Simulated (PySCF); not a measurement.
Gas-phase reaction: B₂H₆ + 2 C₃H₆ (cyclic) → 2 B(CH₃)₃

Computed with PySCF and rigid-rotor harmonic-oscillator thermochemistry at 1 bar. † marks an energy on the PBE0/def2-TZVP geometry and frequencies. CCSD(T) freezes the core. All species are closed-shell singlets. B3LYP is the form with VWN-RPA correlation. Methyl groups turn as free rotors in B(CH₃)₃. CCSD(T) isn't extrapolated to the basis-set limit. The harmonic model lacks anharmonicity and excited electronic states, which grow with temperature; levels with a mode under 35 cm⁻¹ are left out.

```json
[
 {"level": "B3LYP/def2-TZVP†", "ΔE electronic, kJ": "-375", "ΔH°(298 K), kJ": "-377", "ΔS°(298 K), J/K": "-71", "ΔG°(1600 K), kJ": "-268"},
 {"level": "CCSD(T)/def2-SVP†", "ΔE electronic, kJ": "-363", "ΔH°(298 K), kJ": "-365", "ΔS°(298 K), J/K": "-71", "ΔG°(1600 K), kJ": "-256"},
 {"level": "HF/def2-TZVP†", "ΔE electronic, kJ": "-405", "ΔH°(298 K), kJ": "-406", "ΔS°(298 K), J/K": "-71", "ΔG°(1600 K), kJ": "-297"},
 {"level": "r2SCAN/def2-TZVP†", "ΔE electronic, kJ": "-377", "ΔH°(298 K), kJ": "-378", "ΔS°(298 K), J/K": "-71", "ΔG°(1600 K), kJ": "-269"},
 {"level": "ωB97M-V/def2-TZVP†", "ΔE electronic, kJ": "-378", "ΔH°(298 K), kJ": "-380", "ΔS°(298 K), J/K": "-71", "ΔG°(1600 K), kJ": "-271"}
]
```
ΔH° is lowest at HF/def2-TZVP† and highest at CCSD(T)/def2-SVP†. No reference value is set beside these.
